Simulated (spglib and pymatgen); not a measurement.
## PrSiAs3: one structure

Space group Pna2₁ (No. 33); a = 6.023 Å, b = 26.683 Å, c = 5.953 Å, α = β = γ = 90.00°

```json
[
 {"atom": "Pr", "site": "4a", "symmetry": "1", "x": "0.0206", "y": "0.0904", "z": "0.7552"},
 {"atom": "Pr", "site": "4a", "symmetry": "1", "x": "0.0220", "y": "0.4051", "z": "0.2546"},
 {"atom": "Si", "site": "4a", "symmetry": "1", "x": "0.4440", "y": "0.2945", "z": "0.3331"},
 {"atom": "Si", "site": "4a", "symmetry": "1", "x": "0.1149", "y": "0.2919", "z": "0.8324"},
 {"atom": "As", "site": "4a", "symmetry": "1", "x": "0.0156", "y": "0.3749", "z": "0.7516"},
 {"atom": "As", "site": "4a", "symmetry": "1", "x": "0.0267", "y": "0.1219", "z": "0.2517"},
 {"atom": "As", "site": "4a", "symmetry": "1", "x": "0.2908", "y": "0.0018", "z": "0.4787"},
 {"atom": "As", "site": "4a", "symmetry": "1", "x": "0.2871", "y": "0.0015", "z": "0.0433"},
 {"atom": "As", "site": "4a", "symmetry": "1", "x": "0.0677", "y": "0.2874", "z": "0.2293"},
 {"atom": "As", "site": "4a", "symmetry": "1", "x": "0.0075", "y": "0.7907", "z": "0.2298"}
]
```

Q: Compute the powder pattern for Co Kα radiation (λ = 1.79026 Å).

A: Simulated powder pattern, Co Kα, λ = 1.79026 Å (kinematic, ideal powder, no thermal factors, no anomalous dispersion; the 30 strongest lines at most, above 1 %, up to 2θ = 90°):

| 2θ (°) | I/Imax (%) | hkl |
|---|---|---|
| 7.69 | 48 | (020) |
| 23.22 | 12 | (060) |
| 25.63 | 51 | (121) |
| 29.00 | 25 | (141) |
| 31.13 | 15 | (080) |
| 33.94 | 33 | (161) |
| 34.58 | 53 | (200) |
| 35.00 | 60 | (002) |
| 35.48 | 14 | (220) |
| 35.89 | 17 | (022) |
| 38.07 | 65 | (240) |
| 38.46 | 64 | (042) |
| 39.20 | 68 | (0 10 0) |
| 39.95 | 100 | (181) |
| 42.07 | 54 | (260) |
| 42.43 | 57 | (062) |
| 46.72 | 19 | (1 10 1) |
| 50.03 | 92 | (202) |
| 53.56 | 11 | (0 10 2) |
| 62.00 | 33 | (1 14 1) |
| 65.33 | 43 | (2 10 2) |
| 65.60 | 20 | (381) |
| 66.12 | 27 | (183) |
| 73.95 | 15 | (004)+(1 11 3) |
| 79.55 | 24 | (1 18 1) |
| 83.33 | 11 | (3 14 1) |
| 83.82 | 13 | (1 14 3) |
| 86.35 | 13 | (244) |
| 87.06 | 18 | (383)+(0 10 4) |
| 88.93 | 11 | (264) |

The structure is the DFT-relaxed one (GGA, GGA+U or r2SCAN) of Materials Project entry mp-1202224. Worked out with spglib and pymatgen to 0.01 Å.
